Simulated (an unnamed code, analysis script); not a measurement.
**Fe2B: energy and field at fixed moment, checked by hand**

Runs at fixed total moment give both an energy and the field that holds the moment. Check by hand that one is the integral of the other for Fe2B, and predict a withheld energy.

Main program and level: unnamed code; PBEsol, PAW set soft_1 (files made for PBE).

The database entry behind the starting cell differs from later determinations by our own check (0.1 to 0.3 % short, probably kX units), so it need not match the best structure at ambient conditions.

## 1. The starting structure

The structure is tetragonal, space group I4/mcm (No. 140). Conventional cell: a = 5.099 Å, b = 5.099 Å, c = 4.240 Å, α = 90.00°, β = 90.00°, γ = 90.00°. Fe has 4 B at 2.18 Å and 3 Fe at 2.41 to 2.43 Å nearest. Nearest to B lie 2 B at 2.12 Å and 8 Fe at 2.18 Å. Farther neighbours are not listed.

Structure file:

```cif
data_structure
_symmetry_space_group_name_H-M 'I4/mcm'
_symmetry_Int_Tables_number 140
_cell_length_a 5.0990
_cell_length_b 5.0990
_cell_length_c 4.2400
_cell_angle_alpha 90.000
_cell_angle_beta 90.000
_cell_angle_gamma 90.000
_cell_volume 110.24
loop_
_atom_site_label
_atom_site_type_symbol
_atom_site_symmetry_multiplicity
_atom_site_Wyckoff_symbol
_atom_site_fract_x
_atom_site_fract_y
_atom_site_fract_z
_atom_site_occupancy
Fe1 Fe 8 h 0.66700 0.16700 0.00000 1
B1 B 4 a 0.00000 0.00000 0.75000 1
```

The cell of this run holds 6 atoms, 4 of them with a starting moment; values «a cell» refer to the cell of the run in question.

## 2. One of the runs

Contents of input.yaml:

```yaml
crystal:
  lattice:
    - [-2.5495, 2.5495, 2.12]
    - [2.5495, -2.5495, 2.12]
    - [2.5495, 2.5495, -2.12]
  atoms:
    - { symbol: Fe, position: [0.167, 0.667, 0.834], spin: 0.2675 }
    - { symbol: Fe, position: [0.333, 0.167, 0.5], spin: 0.2675 }
    - { symbol: Fe, position: [0.833, 0.333, 0.166], spin: 0.2675 }
    - { symbol: Fe, position: [0.667, 0.833, 0.5], spin: 0.2675 }
    - { symbol: B, position: [0.75, 0.75, 0.0] }
    - { symbol: B, position: [0.25, 0.25, 0.0] }
magnetization:
  spin_polarized: true
  initial_magnetization: 1.07
  spin_locking: { lock_magnetization: hard }
kpoints:
  mp_grid: { grid: [12, 12, 12] }
hamiltonian:
  xc: pbesol
  pseudopotentials: { kind: paw, paw: { folder: soft_1 }, xc_functional: pbe }
scf:
  occupations: { method: fermi_dirac, width: 0.05 }
  max_iter: 120
  convergence: { dr2_threshold: 1.0e-08 }
  lower_state_search: "off"
basis:
  ecutwfc: 420.0
```

Launch:

```bash
> dft run input.yaml --threads 1 --pin off --max-ram 2560MiB --backend cpu --events-out ev --progress --plain --runs-dir out
```

Numbers of over 12 decimals in the logs are rounded to 6 here.

Log:

```text
Engine: dft, x86_64-unknown-linux-gnu
Pseudopotentials: kind: paw
Pseudopotential: Fe, paw, valence charge 16, recommended cutoff 420 eV (normal), soft_1/Fe.paw
Pseudopotential: B, paw, valence charge 3, recommended cutoff 420 eV (normal), soft_1/B.paw
Functional definition: PBEsol
  exchange = pbesol_x
  correlation = pbesol_c
Crystal: 6 atoms, lattice volume = 55.120 Å³
[...]
E_nonlocal   = 1166.361185
  E_hartree    = 3746.196836
  E_xc         = -508.498745
  E_vxc        = -649.026046  (∫ρ·V_xc dr)
  E_paw        = -5542.357415  (= ΣΔE_a)
  E_vpaw       = -1286.552456  (= ΣTr[D̂ρ^β])
  E_aug_tail   = -0.003520  (compensation charges beyond the density's cutoff)
  E_ewald      = -9413.004252
  E_core_change = 0.746230  (= ΣΔE_core)
  E_smearing   = -0.099749  (= −TS)
  E_closure    = -0.000000  (closes the sum)
  Σ components = -18102.107411   (vs F -18102.107411, Δ=0.00e0)
[key lines of the parts left out:]
SCF converged after 12 iterations
Magnetization: 1.0700 μB (35.5350 up, 34.4650 down)
Free energy (F): -18102.107411 eV
Fermi energy:    17.995206 (↑ 17.922832, ↓ 18.067580) eV
```

Run time: 33 s. Hardware: 1 thread of Intel Xeon Platinum 8488C (Sapphire Rapids), shared host; peak memory 0.74 GiB.

## 3. The table

The runs differ in the fixed total moment M alone. Energies count from a run without spin. The field is B = (E_F↑ − E_F↓)/2μB.

| M (μB a cell) | E (meV a cell) | B (T) |
| --- | --- | --- |
| 1.07 | -40.36 | -1250 |
| 2.14 | -147.66 | -2161 |
| 3.21 | -301.27 | -2741 |
| 4.28 | -477.50 | -2846 |
| 5.35 | -645.03 | -2480 |
| 6.42 | -771.53 | -1531 |
| 7.49 | -819.03 | 167 |
| 8.56 | ? | 2791 |
| 9.63 | -420.98 | 8088 |

Wanted: E at M = 8.56 μB.

## 4. The relation

Moving δN electrons from the down to the up channel costs (E_F↑ − E_F↓) δN and raises M by 2 μB δN, so dE/dM = (E_F↑ − E_F↓)/2μB = B, and one tesla is 0.05788 meV per μB. Between neighbours the trapezoid rule gives ΔE ≈ ½ (B₁ + B₂) ΔM × 0.05788:

| from M | to M | ΔE by the rule (meV) | ΔE of the runs (meV) |
| --- | --- | --- | --- |
| 1.07 | 2.14 | -105.65 | -107.30 |
| 2.14 | 3.21 | -151.82 | -153.61 |
| 3.21 | 4.28 | -173.01 | -176.22 |
| 4.28 | 5.35 | -164.92 | -167.53 |
| 5.35 | 6.42 | -124.21 | -126.50 |
| 6.42 | 7.49 | -42.24 | -47.50 |
| 7.49 | 8.56 | 91.60 | ? |
| 8.56 | 9.63 | 336.91 | ? |

So E(8.56) ≈ -819.03 + ½ × (167 + 2791) × 1.07 × 0.05788 = -727.4 meV.

## 5. Where the field vanishes

B changes sign from negative to positive between 6.42 and 7.49 μB, a minimum of E. Linear interpolation puts B = 0 at M = 6.42 + 1531 × 1.07 / 1697 = 7.39 μB.

## 6. Summary of results

| Quantity | Value |
| --- | --- |
| predicted energy | -727 meV |
| computed energy | -730 meV |
| moment at B = 0, by hand and by a free run | 7.39 and 7.41 μB |

In words: The rule predicts -727.4 meV, and the run gave -730.1 meV; the trapezoid rule takes B as linear between the points. A free run settled at 7.41 μB, against 7.39 μB by hand. Only parallel starts were used; spin–orbit coupling and spin fluctuations are left out. Energies are free energies at a smearing of 0.05 eV, and with partly filled levels differences shift, at times strongly, as the smearing goes to zero. In doubt: the program's search for lower states was switched off, so a lower magnetic state than those reached may exist.

[Logs and program files are shortened in this print: banners, set-up blocks, solver, clock and traceback lines can be left out without a mark of their own.]

[Logs are printed without paths, hosts, clocks, repeated set-up lines and the standing remarks that a program may print on its own settings, such as how far it seeks lower states.]

[Hosts, paths, dates, database ids (printed as entryN), source tags and the programs' standing remarks are cut or masked in the printed files.]
